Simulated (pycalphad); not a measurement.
Effect of Cu content in Mg-Cu-Zn

Source of the numbers: pycalphad with the COST 507 light-alloy database (1999); pressure 1 atm. These are 1990s assessments: newer ones move some temperatures and phases. Amounts are mole fractions of atoms.

```csv
alloy,liquidus (K),first solid,solidus (K),phases at 410 K
Mg-0.63Cu-9.48Zn (at.%),838,hcp,632,"hcp 0.81, MGZN 0.19"
Mg-0.95Cu-9.48Zn (at.%),835,hcp,642,"hcp 0.81, MGZN 0.19"
Mg-1.27Cu-9.48Zn (at.%),832,hcp,641,"hcp 0.80, MGZN 0.19, LAVES_C36 under 0.01"
Mg-1.9Cu-9.48Zn (at.%),827,hcp,654,"hcp 0.82, LAVES_C36 0.11, MGZN 0.07"
Mg-2.54Cu-9.48Zn (at.%),822,hcp,676,"hcp 0.82, LAVES_C36 0.18"
Mg-3.81Cu-9.48Zn (at.%),810,hcp,682,"hcp 0.80, LAVES_C15 0.10, LAVES_C36 0.09"
```

Database names, with the compositions (at.%) that they take in these runs: LAVES_C36: Zn 49-54 Mg 33 Cu 12-17; MGZN: Zn 46-49 Mg 48 Cu 3-6; LAVES_C15: Zn 41-45 Mg 33 Cu 22-26.
